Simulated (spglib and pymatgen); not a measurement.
Sr₂TmRuO₆: one structure

An unreduced description of a crystal follows.

```yaml
crystal:
  lattice:
    - [5.76092, 0.00000, -8.20356]
    - [5.79597, 5.81812, 0.00000]
    - [0.03505, 0.00000, 8.20356]
  atoms:
    - { symbol: O, position: [0.37448, 0.17843, 0.34740] }
    - { symbol: O, position: [0.77857, 0.24583, 0.68038] }
    - { symbol: O, position: [0.78288, 0.27003, 0.25580] }
    - { symbol: O, position: [0.79538, 0.95959, 0.49642] }
    - { symbol: O, position: [0.91370, 0.67843, 0.31600] }
    - { symbol: O, position: [0.32177, 0.20263, 0.72358] }
    - { symbol: O, position: [0.37481, 0.74583, 0.84822] }
    - { symbol: O, position: [0.32210, 0.77003, 0.22440] }
    - { symbol: O, position: [0.91801, 0.70263, 0.89142] }
    - { symbol: O, position: [0.93048, 0.45959, 0.60466] }
    - { symbol: O, position: [0.76610, 0.48887, 0.96714] }
    - { symbol: O, position: [0.90120, 0.98887, 0.07538] }
    - { symbol: Ru, position: [0.84829, 0.97423, 0.78590] }
    - { symbol: Ru, position: [0.84829, 0.47423, 0.28590] }
    - { symbol: Sr, position: [0.31330, 0.00348, 0.99998] }
    - { symbol: Sr, position: [0.37180, 0.44498, 0.55848] }
    - { symbol: Sr, position: [0.32478, 0.50348, 0.01332] }
    - { symbol: Sr, position: [0.38328, 0.94498, 0.57182] }
    - { symbol: Tm, position: [0.84829, 0.47423, 0.78590] }
    - { symbol: Tm, position: [0.84829, 0.97423, 0.28590] }
```

Q: Determine the space group and list the independent atoms.

A: Monoclinic, point group 2/m, Pearson symbol mP20; the primitive cell holds 20 atoms. Sites, in one of the equivalent choices of origin:

Space group P2₁/c (No. 14); a = 5.7960 Å, b = 5.8181 Å, c = 10.0243 Å, α = 90.00°, β = 125.08°, γ = 90.00°

```tsv
atom	site	symmetry	x	y	z
Sr	4e	1	0.2433	0.0292	0.2491
Tm	2b	-1	0.5000	0.5000	0.5000
Ru	2c	-1	0.0000	0.0000	0.5000
O	4e	1	0.7657	0.2958	0.0353
O	4e	1	0.1661	0.2716	0.4642
O	4e	1	0.3041	0.4854	0.2366
```

The structure is the DFT-relaxed one (GGA, GGA+U or r2SCAN) of Materials Project entry mp-542767. (spglib and pymatgen; tolerance 0.01 Å.)
